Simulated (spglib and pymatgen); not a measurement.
```cif
data_Ce4Sb4Se4
_chemical_formula_sum 'Ce4 Sb4 Se4'
_space_group_name_H-M_alt 'Pnma'
_space_group_IT_number 62
_space_group_name_Hall '-P 2ac 2n'
_cell_length_a 18.24086
_cell_length_b 4.24471
_cell_length_c 4.24053
_cell_angle_alpha 90.000
_cell_angle_beta 90.000
_cell_angle_gamma 90.000
loop_
_atom_site_label
_atom_site_type_symbol
_atom_site_symmetry_multiplicity
_atom_site_Wyckoff_symbol
_atom_site_fract_x
_atom_site_fract_y
_atom_site_fract_z
_atom_site_occupancy
Ce1 Ce 4 c 0.14814 0.75000 0.24367 1
Sb1 Sb 4 c 0.00012 0.25000 0.25938 1
Se1 Se 4 c 0.18530 0.25000 0.74389 1
```

**Question.** Compute the powder pattern for neutron radiation (λ = 1.5401 Å).

**Answer.** Simulated powder pattern, neutron, λ = 1.5401 Å (kinematic, ideal powder, no thermal factors, coherent scattering alone; the 30 strongest lines at most, above 1 %, up to 2θ = 90°):

```tsv
2θ (°)	d (Å)	I/Imax (%)	hkl
28.70	3.107	11	(410)
28.72	3.105	11	(401)
29.35	3.040	43	(600)
29.75	3.000	19	(011)
31.35	2.850	100	(211)
35.79	2.506	51	(411)
36.31	2.472	17	(610)
36.32	2.471	17	(601)
42.55	2.122	31	(020)
42.59	2.120	31	(002)
50.20	1.815	37	(811)
52.53	1.740	31	(620)
52.56	1.739	30	(602)
57.15	1.610	15	(621)
57.18	1.609	15	(612)
61.78	1.500	34	(022)
65.11	1.431	15	(12 1 0)
65.12	1.431	15	(12 0 1)
69.84	1.345	40	(622)
70.89	1.328	26	(231)
70.95	1.327	25	(213)
73.46	1.288	16	(431)
73.53	1.287	16	(413)
80.23	1.195	8.8	(14 1 1)
80.94	1.186	22	(12 2 1)
80.96	1.186	23	(12 1 2)
83.48	1.157	18	(831)
83.54	1.156	18	(813)
89.11	1.098	8.9	(632)
89.15	1.097	8.7	(623)
```

The structure is the DFT-relaxed one (GGA, GGA+U or r2SCAN) of Materials Project entry mp-1103153. Worked out with spglib and pymatgen to 0.01 Å.
